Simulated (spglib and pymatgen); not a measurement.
Simulated powder pattern, Co Kα, λ = 1.79026 Å (kinematic, ideal powder, no thermal factors, no anomalous dispersion; the 14 strongest lines at most, above 1 %, up to 2θ = 90°):

```
2θ (°)  I/Imax (%)
------  ----------
11.76           59
21.16           41
21.19           52
23.06           89
23.20          100
24.13           57
24.16           47
31.49           66
31.52           86
35.80           54
35.87           52
36.38           44
37.74           72
40.59           38
```

### Question
Pick the candidate that matches the pattern.
A) K5SnBi3, P2₁/c (No. 14), a = 10.2599 Å, b = 8.9581 Å, c = 19.5041 Å, α = γ = 90.00°, β = 121.63°
B) Ba4(Sn3Bi)3, P6₃/mmc (No. 194), a = b = 7.4261 Å, c = 22.2925 Å, α = β = 90.00°, γ = 120.00°
C) K5SnSb3, P2₁/c (No. 14), a = 9.9608 Å, b = 8.8843 Å, c = 19.0112 Å, α = γ = 90.00°, β = 121.31°
D) K3BiCl6, Fm-3m (No. 225), a = b = c = 11.2410 Å, α = β = γ = 90.00°

### Answer
A, K5SnBi3, P2₁/c (No. 14), a = 10.2599 Å, b = 8.9581 Å, c = 19.5041 Å, α = γ = 90.00°, β = 121.63°

Other candidates: K3BiCl6, DFT-relaxed, Materials Project mp-1110887; K5SnSb3, DFT-relaxed, Materials Project mp-5367; Ba4(Sn3Bi)3, DFT-relaxed, Materials Project mp-1214568.

Coordinates from mp-29387 of the Materials Project (computed, not measured). Worked out with spglib and pymatgen to 0.01 Å.
